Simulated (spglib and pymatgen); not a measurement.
Input:

```cif
data_Ga4Ni2Pr2
_chemical_formula_sum 'Pr2 Ga4 Ni2'
_space_group_name_H-M_alt 'P 1'
_space_group_IT_number 1
_cell_length_a 8.97170
_cell_length_b 8.97170
_cell_length_c 4.18308
_cell_angle_alpha 90.000
_cell_angle_beta 90.000
_cell_angle_gamma 152.959
loop_
_space_group_symop_operation_xyz
  'x, y, z'
loop_
_atom_site_label
_atom_site_type_symbol
_atom_site_fract_x
_atom_site_fract_y
_atom_site_fract_z
_atom_site_occupancy
Pr1 Pr 0.64181 0.35819 0.50000 1
Pr2 Pr 0.35819 0.64181 0.50000 1
Ga1 Ga 0.79074 0.20926 0.00000 1
Ga2 Ga 0.20926 0.79074 0.00000 1
Ga3 Ga 0.00000 0.00000 0.50000 1
Ga4 Ga 0.50000 0.50000 0.00000 1
Ni1 Ni 0.92808 0.07192 0.00000 1
Ni2 Ni 0.07192 0.92808 0.00000 1
```

What is the symmetry of this crystal? Give space group, standard cell and sites.

Orthorhombic, point group mmm, Pearson symbol oS16; the primitive cell holds 8 atoms. Sites, in one of the equivalent choices of origin:

Space group Cmmm (No. 65); a = 4.195 Å, b = 17.446 Å, c = 4.183 Å, α = 90.00°, β = 90.00°, γ = 90.00°

| atom | site | symmetry | x | y | z |
|---|---|---|---|---|---|
| Pr | 4j | m2m | 0.5000 | 0.1418 | 0.5000 |
| Ga | 4i | m2m | 0.0000 | 0.2093 | 0.0000 |
| Ga | 2d | mmm | 0.5000 | 0.5000 | 0.5000 |
| Ga | 2b | mmm | 0.0000 | 0.5000 | 0.0000 |
| Ni | 4i | m2m | 0.0000 | 0.0719 | 0.0000 |

Coordinates from mp-1025536 of the Materials Project (computed, not measured). Worked out with spglib and pymatgen to 0.01 Å.
